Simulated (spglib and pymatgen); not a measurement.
Sr2RhF7: one structure

This cell was written in a non-standard basis with a shifted origin.

```yaml
crystal:
  lattice:
    - [0.10366, 0.00000, -8.62359]
    - [-5.61445, 11.67757, 8.62359]
    - [0.00000, 11.67757, 0.00000]
  atoms:
    - { symbol: F, position: [0.64048, 0.57525, 0.83616] }
    - { symbol: F, position: [0.57418, 0.05805, 0.89216] }
    - { symbol: F, position: [0.52508, 0.31025, 0.60116] }
    - { symbol: F, position: [0.09138, 0.82745, 0.01516] }
    - { symbol: F, position: [0.14048, 0.57525, 0.30616] }
    - { symbol: F, position: [0.13778, 0.20495, 0.35626] }
    - { symbol: F, position: [0.51708, 0.02345, 0.47426] }
    - { symbol: F, position: [0.14848, 0.86205, 0.43306] }
    - { symbol: F, position: [0.05758, 0.45505, 0.66876] }
    - { symbol: F, position: [0.52778, 0.68055, 0.55106] }
    - { symbol: F, position: [0.02508, 0.31025, 0.07116] }
    - { symbol: F, position: [0.94908, 0.54725, 0.95446] }
    - { symbol: F, position: [0.63128, 0.92785, 0.74436] }
    - { symbol: F, position: [0.63778, 0.20495, 0.52666] }
    - { symbol: F, position: [0.10798, 0.43045, 0.19336] }
    - { symbol: F, position: [0.07418, 0.05805, 0.28456] }
    - { symbol: F, position: [0.13128, 0.92785, 0.69276] }
    - { symbol: F, position: [0.03428, 0.95765, 0.16296] }
    - { symbol: F, position: [0.55758, 0.45505, 0.71396] }
    - { symbol: F, position: [0.21648, 0.33825, 0.66346] }
    - { symbol: F, position: [0.53428, 0.95765, 0.21456] }
    - { symbol: F, position: [0.01708, 0.02345, 0.77166] }
    - { symbol: F, position: [0.59138, 0.82745, 0.62276] }
    - { symbol: F, position: [0.64848, 0.86205, 0.13566] }
    - { symbol: F, position: [0.44908, 0.54725, 0.24386] }
    - { symbol: F, position: [0.02778, 0.68055, 0.38066] }
    - { symbol: F, position: [0.60798, 0.43045, 0.23856] }
    - { symbol: F, position: [0.71648, 0.33825, 0.95286] }
    - { symbol: Rh, position: [0.34178, 0.13075, 0.63296] }
    - { symbol: Rh, position: [0.84178, 0.13075, 0.39836] }
    - { symbol: Rh, position: [0.32378, 0.75475, 0.27436] }
    - { symbol: Rh, position: [0.82378, 0.75475, 0.50896] }
    - { symbol: Sr, position: [0.54428, 0.20895, 0.89516] }
    - { symbol: Sr, position: [0.62128, 0.67655, 0.92756] }
    - { symbol: Sr, position: [0.95248, 0.21685, 0.61956] }
    - { symbol: Sr, position: [0.45248, 0.21685, 0.23956] }
    - { symbol: Sr, position: [0.12128, 0.67655, 0.01216] }
    - { symbol: Sr, position: [0.71308, 0.66865, 0.28776] }
    - { symbol: Sr, position: [0.04428, 0.20895, 0.97976] }
    - { symbol: Sr, position: [0.21308, 0.66865, 0.66776] }
```

**Question.** What is the symmetry of this crystal? Give space group, standard cell and sites.

**Answer.** Monoclinic, point group 2/m, Pearson symbol mP40; the primitive cell holds 40 atoms. Sites, in one of the equivalent choices of origin:

Space group P2₁/c (No. 14); a = 5.511 Å, b = 11.678 Å, c = 8.624 Å, α = γ = 90.00°, β = 90.69°

```json
[
 {"atom": "Sr", "site": "4e", "symmetry": "1", "x": "0.2259", "y": "0.5600", "z": "0.1544"},
 {"atom": "Sr", "site": "4e", "symmetry": "1", "x": "0.2338", "y": "0.2077", "z": "0.0547"},
 {"atom": "Rh", "site": "4e", "symmetry": "1", "x": "0.3120", "y": "0.8673", "z": "0.1790"},
 {"atom": "F", "site": "4e", "symmetry": "1", "x": "0.1045", "y": "0.3947", "z": "0.0118"},
 {"atom": "F", "site": "4e", "symmetry": "1", "x": "0.1325", "y": "0.0150", "z": "0.1752"},
 {"atom": "F", "site": "4e", "symmetry": "1", "x": "0.3847", "y": "0.4462", "z": "0.3739"},
 {"atom": "F", "site": "4e", "symmetry": "1", "x": "0.5807", "y": "0.3987", "z": "0.1036"},
 {"atom": "F", "site": "4e", "symmetry": "1", "x": "0.7622", "y": "0.1648", "z": "0.0428"},
 {"atom": "F", "site": "4e", "symmetry": "1", "x": "0.4851", "y": "0.2242", "z": "0.3134"},
 {"atom": "F", "site": "4e", "symmetry": "1", "x": "0.0123", "y": "0.7726", "z": "0.2125"}
]
```

The structure is the DFT-relaxed one (GGA, GGA+U or r2SCAN) of Materials Project entry mp-541114. By spglib and pymatgen, symprec 0.01 Å.
